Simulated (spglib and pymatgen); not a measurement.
## KCuF3 in P4/mbm

Space group P4/mbm (No. 127); a = b = 5.7733 Å, c = 3.9525 Å, α = β = γ = 90.00°

| atom | site | symmetry | x | y | z |
|---|---|---|---|---|---|
| K | 2b | 4/m.. | 0.5000 | 0.5000 | 0.5000 |
| Cu | 2d | m.mm | 0.0000 | 0.5000 | 0.0000 |
| F | 4g | m.2m | 0.2682 | 0.2318 | 0.0000 |
| F | 2c | m.mm | 0.0000 | 0.5000 | 0.5000 |

Problem. Decompose the zone-centre vibrations into irreducible representations and say which are IR or Raman active.

Solution. Point group 4/mmm, 10 atoms in the primitive cell, 30 modes. Γ = A1g + A2g + B1g + B2g + Eg + A1u + 4A2u + 3B1u + 8Eu. Acoustic: A2u + Eu. IR active: 3A2u + 7Eu. Raman active: A1g + B1g + B2g + Eg. Silent: A2g + A1u + 3B1u. (Labels as in phonopy's character tables, standard setting.)

Coordinates from mp-1080828 of the Materials Project (computed, not measured). Worked out with spglib and pymatgen to 0.01 Å.
